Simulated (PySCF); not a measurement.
C₂H₂, SMILES [C]=C (connectivity only; charge and spin as stated), neutral, multiplicity 1.

Geometry: PBE0-D3(BJ)/def2-TZVPD. The isomer is the one that the SMILES or the coordinates give; other isomers of the formula were not compared.

Calculation: TDA-LC-ωPBE/def2-TZVPD (PySCF 2.14.0).

Vertical excitations. Gas-phase values at a fixed geometry. State labels are in the subgroup C2v.

Problem. Estimate the UV-visible absorptions. (Estimate from the structure and the level; the computed values follow.)

Solution. 
| state | symmetry | energy (eV) | λ (nm) | f | main pairs |
|---|---|---|---|---|---|
| S1 | A2 | 3.49 | 355 | 0.000 | HOMO−1→LUMO 99 % |
| S2 | B2 | 4.05 | 306 | 0.020 | HOMO→LUMO 97 % |
| S3 | B1 | 7.35 | 169 | 0.035 | HOMO→LUMO+2 94 % |
| S4 | A1 | 8.12 | 153 | 0.095 | HOMO−1→LUMO+2 63 %, HOMO−2→LUMO 29 % |
| S5 | B1 | 8.53 | 145 | 0.073 | HOMO−1→LUMO+1 92 % |
| S6 | A1 | 9.15 | 135 | 0.004 | HOMO→LUMO+1 75 %, HOMO→LUMO+3 13 % |
| S7 | A1 | 9.85 | 126 | 0.315 | HOMO→LUMO+3 74 %, HOMO→LUMO+1 15 % |
| S8 | B1 | 9.95 | 125 | 0.019 | HOMO−1→LUMO+3 89 % |
| S9 | A2 | 10.20 | 122 | 0.000 | HOMO−1→LUMO+4 93 % |
| S10 | B2 | 10.77 | 115 | 0.079 | HOMO→LUMO+4 85 % |
| T1 | B2 | 1.83 | 679 | 0 | HOMO→LUMO 96 % |
| T2 | A2 | 2.78 | 446 | 0 | HOMO−1→LUMO 98 % |
| T3 | A1 | 5.08 | 244 | 0 | HOMO−1→LUMO+2 92 % |
| T4 | B1 | 5.65 | 220 | 0 | HOMO→LUMO+2 93 % |
Triplets are in the Tamm–Dancoff approximation.
